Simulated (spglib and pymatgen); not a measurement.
**Ta2Sn2O7 structure problem**

```cif
data_O56Sn16Ta16
_chemical_formula_sum 'Ta16 Sn16 O56'
_space_group_name_H-M_alt 'Fd-3m :1'
_space_group_IT_number 227
_space_group_name_Hall 'F 4d 2 3 -1d'
_cell_length_a 10.72852
_cell_length_b 10.72852
_cell_length_c 10.72852
_cell_angle_alpha 90.000
_cell_angle_beta 90.000
_cell_angle_gamma 90.000
loop_
_atom_site_label
_atom_site_type_symbol
_atom_site_symmetry_multiplicity
_atom_site_Wyckoff_symbol
_atom_site_fract_x
_atom_site_fract_y
_atom_site_fract_z
_atom_site_occupancy
Ta1 Ta 16 c 0.12500 0.12500 0.12500 1
Sn1 Sn 16 d 0.62500 0.62500 0.62500 1
O1 O 8 b 0.50000 0.50000 0.50000 1
O2 O 48 f 0.00000 0.00000 0.18702 1
```

Task: Treat the ions as point charges Ta +5, Sn +2, O -2: what are the Madelung potentials and the lattice sum per formula unit?

Result: Ewald energy -469.04 eV per Ta2Sn2O7 (-45256 kJ/mol). Potentials: Ta (16c) -50.59 V, Sn (16d) -22.26 V, O (8b) 17.26 V, O (48f) 25.72 V (zero of potential: the cell average). This is the point-charge term alone, without repulsion, polarisation or covalency.

Structure: Materials Project mp-3593, relaxed with DFT. Analysis: spglib and pymatgen, 0.01 Å.
